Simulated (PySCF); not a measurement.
Gas-phase reaction: 2 HSO3F + S = 2 SO2 + 2 FO + H2S

Computed with PySCF (xtb for GFN2) and rigid-rotor harmonic-oscillator thermochemistry at 1 bar. The comparison is the NASA 1993 polynomial table, which mixes measured and estimated data. † marks an energy on the PBE0/def2-TZVP geometry and frequencies; other levels use their own. MP2 freezes the core. Open shells (unrestricted): S (multiplicity 3, electronic degeneracy 9), FO (multiplicity 2, electronic degeneracy 4); the rest are closed-shell singlets. GFN2 has no spin-polarisation term. Spin-orbit splitting is ignored; it lowers the true energy and changes the entropy of S, FO. B3LYP is the form with VWN-RPA correlation. No R ln 2 is added for the mirror-image form of HSO3F. MP2 isn't extrapolated to the basis-set limit; its ΔH°(298 K) is 701.4 kJ in def2-SVP and 909.2 kJ in def2-TZVPP. The harmonic model lacks anharmonicity and excited electronic states, which grow with temperature; levels with a mode under 35 cm⁻¹ are left out. Internal rotation in HSO3F is treated as a harmonic vibration of one conformer, which makes the entropy rough. The table's entry may be an old estimate for HSO3F, FO (not checked at source).

| level | ΔH°(298 K), kJ | minus table | ΔG°(1200 K), kJ |
|---|---|---|---|
| table | 832.7 | - | 396.6 |
| B3LYP/def2-TZVP† | 735.6 | -97.1 | 296.7 |
| BLYP/def2-TZVP† | 632.1 | -200.6 | 193.3 |
| GFN2-xTB | 1128.5 | 295.8 | 716.4 |
| HF/def2-TZVP† | 851.3 | 18.6 | 412.4 |
| M06-2X/def2-TZVP† | 856.4 | 23.7 | 417.5 |
| MP2/def2-TZVPP† | 909.2 | 76.5 | 470.3 |
| r2SCAN/def2-TZVP† | 814.7 | -18.0 | 375.8 |
| ωB97M-V/def2-TZVP† | 809.7 | -23.0 | 370.8 |
